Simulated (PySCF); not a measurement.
Gas-phase reaction: SiF3 = SiF2 + F

Computed with PySCF (xtb for GFN2) and rigid-rotor harmonic-oscillator thermochemistry at 1 bar. Table values come from the NASA 1993 polynomials. After a fit of one offset per element over all species, the range-separated, M06-2X, PBE0/def2-QZVP and CCSD(T)/def2-TZVPP enthalpies, where run, lie to one side of the table for SiF3 (+99 kJ/mol), SiF2 (-43 kJ/mol): a fault of the table's entry, another state or a shared error of the levels is possible; this was not checked at source. † marks an energy on the PBE0/def2-TZVP geometry and frequencies; other levels use their own. CCSD(T) freezes the core. 6-31G* has spherical d functions here. Open shells (unrestricted): SiF3 (multiplicity 2), F (multiplicity 2, electronic degeneracy 6); the rest are closed-shell singlets. GFN2 has no spin-polarisation term. Spin-orbit splitting is ignored; it lowers the true energy and changes the entropy of F. B3LYP is the form with VWN-RPA correlation. For this reaction the table lies outside the span of B3LYP, CCSD(T), M06-2X, MP2, PBE0, r2SCAN, ωB97M-V, ωB97X-V in their largest bases here; which side is off was not settled. CCSD(T) isn't extrapolated to the basis-set limit; its ΔH°(298 K) is 384.8 kJ in def2-SVP and 431.3 kJ in def2-TZVPP. The harmonic model lacks anharmonicity and excited electronic states, which grow with temperature; levels with a mode under 35 cm⁻¹ are left out. The table's entry may be an old estimate for SiF3, SiF2 (not checked at source).

ΔH° and ΔS° at 298 K: table 577 kJ, 133 J/K; B3LYP/6-31G* 419 kJ, 134 J/K; CCSD(T)/def2-TZVPP† 431 kJ, 134 J/K; GFN2-xTB 362 kJ, 129 J/K.

With the heat capacities included, give log10 K at 500, 1200, 1600, 1800, 2000 K for each.


```
T (K)  table  B3LYP/6-31G*  CCSD(T)/def2-TZVPP†  GFN2-xTB
-----  -----  ------------  -------------------  --------
500    -53.3         -36.7                -38.0     -31.1
1200   -18.1         -11.2                -11.7      -9.0
1600   -11.8          -6.6                 -7.0      -5.1
1800    -9.7          -5.1                 -5.5      -3.8
2000    -8.0          -3.9                 -4.2      -2.7
```
Ten kJ in ΔG° is worth 1.04 decades in K at 500 K and 0.26 at 2000 K. Holding ΔH° and ΔS° at their 298 K values would give -8.1 (table), -3.9 (B3LYP/6-31G*), -4.2 (CCSD(T)/def2-TZVPP†) at 2000 K.
